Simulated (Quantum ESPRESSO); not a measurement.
A self-consistent single point of AlN (F-43m, 2 atoms in the cell) with Quantum ESPRESSO.

Method: PBEsol, SSSP 1.1.2 efficiency (PBE) pseudopotentials (plane waves; Quantum ESPRESSO).

```xyz
2
Lattice="0.0000 2.1746 2.1746 2.1746 0.0000 2.1746 2.1746 2.1746 0.0000" Properties=species:S:1:pos:R:3 pbc="T T T"
Al     0.0000     0.0000     0.0000
N      3.2619     3.2619     3.2619
```

Reference input (self-consistent single point, DFT, PBE, plane waves, SSSP 1.1.2 efficiency (PBE) pseudopotentials): ecutwfc = 45 Ry; ecutrho = 360 Ry; occupations = fixed; potentials = {Al: Al.pbe-n-kjpaw_psl.1.0.0.UPF, N: N.pbe-n-radius_5.UPF}; K_POINTS = automatic 9 9 9 0 0 0; nbnd = 6; conv_thr = 1e-08 Ry; mixing_beta = 0.3. This run's input differs from it in these lines:

```diff
@@ -16,2 +16,3 @@
   nbnd = 6
+  input_dft = 'pbesol'
 /
```

Output, abridged:

```
     Self-consistent Calculation

     iteration #  1     ecut=    45.00 Ry     beta= 0.30

     total energy              =     -58.82021402 Ry
     estimated scf accuracy    <       0.54222895 Ry

     iteration #  2     ecut=    45.00 Ry     beta= 0.30

     total energy              =     -58.86679632 Ry
     estimated scf accuracy    <       0.04679444 Ry

     iteration #  3     ecut=    45.00 Ry     beta= 0.30

     total energy              =     -58.88071888 Ry
     estimated scf accuracy    <       0.00725091 Ry

   [... 10 blocks of this kind left out ...]

     iteration # 14     ecut=    45.00 Ry     beta= 0.30

     total energy              =     -58.88158956 Ry
     estimated scf accuracy    <       0.00000157 Ry

     iteration # 15     ecut=    45.00 Ry     beta= 0.30
     End of self-consistent calculation

     highest occupied, lowest unoccupied level (ev):     6.9947   10.3544

!    total energy              =     -58.88158988 Ry
     estimated scf accuracy    <          7.3E-09 Ry

     convergence has been achieved in  15 iterations

     Forces acting on atoms (cartesian axes, Ry/au):

     atom    1 type  1   force =     0.00000000    0.00000000    0.00000000
     atom    2 type  2   force =     0.00000000    0.00000000    0.00000000

     Total force =     0.000000     Total SCF correction =     0.000000

          total   stress  (Ry/bohr**3)                   (kbar)     P=       50.75
   0.00034498   0.00000000   0.00000000           50.75        0.00        0.00
   0.00000000   0.00034498   0.00000000            0.00       50.75        0.00
   0.00000000   0.00000000   0.00034498            0.00        0.00       50.75

   JOB DONE.
```

The run converged in 15 iterations. Against the reference run the pressure goes from 7.99 to 5.07 GPa and the gap on the mesh goes from 3.512 to 3.360 eV.

The starting cell comes from a database of computed structures (which also holds hypothetical and non-ambient phases and stackings), without a prior relaxation at this level. Its lattice was rescaled by a random factor within 2.5 % of one. With a pressure of about 5 GPa the cell is away from its equilibrium volume at this level.
